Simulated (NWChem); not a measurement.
|  | SMILES | formula | geometry optimised at |
|---|---|---|---|
| A | [Zr]([F])([SH])([F])[F] | ZrHSF3 | PBE0/def2-SVP |
| B | [F][Ti]([F])([F])[SH] | TiHSF3 | PBE0/def2-SVP |
| C | F[Si](F)(S)F | SiHSF3 | PBE0/def2-SVP |
| D | F[Te]CC | C2H5FTe | PBE0/def2-SVP |

**Question.** Rank by lowest singlet excitation energy, lowest first, as NWChem gives it at B3LYP/def2-SVPD, TDA; def2 core potentials past Kr. Flexible species stand in one conformer each, which need not be the lowest.

**Answer.** D (2.38 eV), B (3.35 eV), A (4.49 eV), C (6.41 eV)
